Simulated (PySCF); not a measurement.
Gas-phase reaction: 2 CH₃CF₃ + C₂F₄ ⇌ 5 F₂ + 3 C₂H₂ (acetylene)

Computed with PySCF and rigid-rotor harmonic-oscillator thermochemistry at 1 bar. † marks an energy on the PBE0/def2-TZVP geometry and frequencies. All species are closed-shell singlets. B3LYP is the form with VWN-RPA correlation.

ωB97M-V/def2-TZVP† gives ΔH°(298 K) = 2945 kJ.

**Question.** What do r2SCAN/def2-TZVP†, B3LYP/def2-TZVP†, PBE/def2-TZVP† give?

**Answer.** r2SCAN/def2-TZVP†: 2974 kJ; B3LYP/def2-TZVP†: 2848 kJ; PBE/def2-TZVP†: 2842 kJ. For scale, ΔH°(298 K) is 2945 kJ at this level, 2980 kJ at ωB97X-V/def2-TZVP†, and runs from 2530 to 3209 kJ over the 20 levels computed.
